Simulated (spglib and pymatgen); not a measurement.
**Ce₃SbAs₂ in Immm**

Space group Immm (No. 71); a = 4.293 Å, b = 6.118 Å, c = 12.985 Å, α = 90.00°, β = 90.00°, γ = 90.00°

| atom | site | symmetry | x | y | z |
|---|---|---|---|---|---|
| Ce | 2a | mmm | 0.0000 | 0.0000 | 0.0000 |
| Ce | 4i | mm2 | 0.0000 | 0.0000 | 0.3223 |
| Sb | 2d | mmm | 0.0000 | 0.5000 | 0.0000 |
| As | 4j | mm2 | 0.5000 | 0.0000 | 0.1624 |

Q: Describe the stacking of atomic layers parallel to (011) and the surface mesh of an ideal cut.

A: Surface mesh 4.293 Å × 7.491 Å, angle 106.6°, area 30.81 Å². The stacking repeats (up to a lateral shift) every 5.534 Å. Layers (atoms within 0.1 Å grouped), per mesh:

```json
[
 {"layer": "1", "height (Å)": "0.00", "atoms": "Ce", "gap to next (Å)": "0.88"},
 {"layer": "2", "height (Å)": "0.88", "atoms": "As", "gap to next (Å)": "0.90"},
 {"layer": "3", "height (Å)": "1.78", "atoms": "Ce", "gap to next (Å)": "0.90"},
 {"layer": "4", "height (Å)": "2.68", "atoms": "As", "gap to next (Å)": "0.88"},
 {"layer": "5", "height (Å)": "3.57", "atoms": "Ce", "gap to next (Å)": "0.98"},
 {"layer": "6", "height (Å)": "4.55", "atoms": "Sb", "gap to next (Å)": "0.98"}
]
```

Structure: Materials Project mp-1226836, relaxed with DFT. (spglib and pymatgen; tolerance 0.01 Å.)
